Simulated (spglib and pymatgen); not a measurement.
A powder of LaMgCu$_{2}$ is hexagonal.

Simulated powder pattern, Cu Kα, λ = 1.54184 Å (kinematic, ideal powder, no thermal factors, no anomalous dispersion; the 18 strongest lines at most, above 1 %, up to 2θ = 90°):

```tsv
2θ (°)	I/Imax (%)
22.48	43
24.51	27
29.81	6.7
37.14	100
39.24	6.7
39.46	72
45.89	6.4
47.00	4.7
55.30	30
56.87	13
62.09	5.0
65.37	7.1
70.05	29
71.57	12
74.65	10
76.49	5.5
84.80	4.3
84.94	7.3
```

Task: Index the lines and give the lattice centring and cell parameters.

Result: Centring P, a = 4.567 Å, b = 4.567 Å, c = 9.184 Å, α = 90.00°, β = 90.00°, γ = 120.00°. Lines: 22.48° (1 0 -1 0), 24.51° (1 0 -1 1), 29.81° (1 0 -1 2), 37.14° (1 0 -1 3), 39.24° (0004), 39.46° (1 1 -2 0), 45.89° (2 0 -2 0), 47.00° (2 0 -2 1), 55.30° (2 0 -2 3), 56.87° (1 1 -2 4), 62.09° (2 1 -3 0), 65.37° (1 0 -1 6), 70.05° (2 1 -3 3), 71.57° (3 0 -3 0), 74.65° (1 1 -2 6), 76.49° (1 0 -1 7), 84.80° (3 0 -3 4), 84.94° (2 2 -4 0). The structure behind the pattern has space group P6₃/mmc (No. 194); the lines alone need not fix it.

The structure is the DFT-relaxed one (GGA, GGA+U or r2SCAN) of Materials Project entry mp-12947. By spglib and pymatgen, symprec 0.01 Å.
